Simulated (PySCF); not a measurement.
Gas-phase reaction: 4 CH2F + 2 C = C2F4 + 2 C2H4

Method: PySCF energies plus ideal-gas RRHO corrections (1 bar). † marks an energy on the PBE0/def2-TZVP geometry and frequencies; other levels use their own. MP2 and CCSD(T) freeze the core. 6-31G* has spherical d functions here. Open shells (unrestricted): CH2F (multiplicity 2), C (multiplicity 3, electronic degeneracy 9); the rest are closed-shell singlets. Spin-orbit splitting is ignored; it lowers the true energy and changes the entropy of C. B3LYP is the form with VWN-RPA correlation. CH2F: computed as isolated molecules; such fragments, hydroxides, amides, oligomers or adducts are transient or little studied in the gas. MP2 isn't extrapolated to the basis-set limit; its ΔH°(298 K) is -1889.5 kJ in def2-SVP and -1900.7 kJ in def2-TZVPP. CCSD(T) isn't extrapolated to the basis-set limit; its ΔH°(298 K) is -1828.3 kJ in def2-SVP and -1823.3 kJ in def2-TZVPP. The harmonic model lacks anharmonicity and excited electronic states, which grow with temperature; levels with a mode under 35 cm⁻¹ are left out.

ΔH° and ΔS° at 298 K: B3LYP/6-31G* -1864 kJ, -519 J/K; CCSD(T)/def2-SVP† -1828 kJ, -524 J/K; HF/6-31G* -1289 kJ, -521 J/K; MP2/def2-SVP† -1890 kJ, -524 J/K; MP2/def2-TZVPP† -1901 kJ, -524 J/K.

With the heat capacities included, give log10 K (1 bar) at 500, 1000, 1800, 2000, 2500 K from B3LYP/6-31G*, CCSD(T)/def2-SVP†, HF/6-31G*, MP2/def2-SVP†, MP2/def2-TZVPP†.


```json
[
 {"T (K)": "500", "B3LYP/6-31G*": "167.4", "CCSD(T)/def2-SVP†": "163.4", "HF/6-31G*": "107.3", "MP2/def2-SVP†": "169.8", "MP2/def2-TZVPP†": "171.0"},
 {"T (K)": "1000", "B3LYP/6-31G*": "69.8", "CCSD(T)/def2-SVP†": "67.6", "HF/6-31G*": "39.6", "MP2/def2-SVP†": "70.8", "MP2/def2-TZVPP†": "71.3"},
 {"T (K)": "1800", "B3LYP/6-31G*": "26.5", "CCSD(T)/def2-SVP†": "25.1", "HF/6-31G*": "9.6", "MP2/def2-SVP†": "26.8", "MP2/def2-TZVPP†": "27.2"},
 {"T (K)": "2000", "B3LYP/6-31G*": "21.1", "CCSD(T)/def2-SVP†": "19.8", "HF/6-31G*": "5.9", "MP2/def2-SVP†": "21.4", "MP2/def2-TZVPP†": "21.7"},
 {"T (K)": "2500", "B3LYP/6-31G*": "11.4", "CCSD(T)/def2-SVP†": "10.3", "HF/6-31G*": "-0.7", "MP2/def2-SVP†": "11.6", "MP2/def2-TZVPP†": "11.8"}
]
```
